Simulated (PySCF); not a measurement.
Gas-phase reaction: 2 InCl3.NH3 ⇌ 2 InCl3 + 6 H + N2

Computed with PySCF and rigid-rotor harmonic-oscillator thermochemistry at 1 bar. † marks an energy on the PBE0/def2-TZVP geometry and frequencies. MP2 freezes the core. Open shells (unrestricted): H (multiplicity 2); the rest are closed-shell singlets. B3LYP is the form with VWN-RPA correlation. In: scalar-relativistic def2 core potential, no spin-orbit coupling. Adducts (InCl3.NH3) have no counterpoise correction, and HF, PBE, BLYP, B3LYP and PBE0 lack dispersion. InCl3.NH3: computed as isolated molecules; such fragments, hydroxides, amides, oligomers or adducts are transient or little studied in the gas. MP2 isn't extrapolated to the basis-set limit.

B3LYP/def2-TZVP† gives ΔH°(298 K) = 1601 kJ.

What do MP2/def2-SVP†, LDA/def2-TZVP†, BLYP/def2-TZVP† give?

MP2/def2-SVP†: 1499 kJ; LDA/def2-TZVP†: 1818 kJ; BLYP/def2-TZVP†: 1538 kJ. For scale, ΔH°(298 K) is 1601 kJ at this level, 1631 kJ at ωB97M-V/def2-TZVP†, and runs from 1258 to 1818 kJ over the 16 levels computed.
